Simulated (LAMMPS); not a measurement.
Consider a symmetric tilt boundary about [001] in SiC (zinc blende), boundary plane (410) in molecular dynamics.

Computed with classical MD, pair style tersoff, file SiC_Erhart-Albe.tersoff (LAMMPS).

Σ17, energy 2.80 J/m² at 0 K; heated in steps, 60 ps sampled at each, free outer surfaces; steps at which the grains lost their order are left out.

```csv
T (K),disordered width (Å),disordered share in the grains
1450,3.1,0.00
2030,3.2,0.00
2320,3.3,0.00
2610,?,0.00
2813,?,0.00
```

### Question
Fill in the missing entries.

### Answer

- 2813, disordered width (Å): 3.4
- 2610, disordered width (Å): 3.3
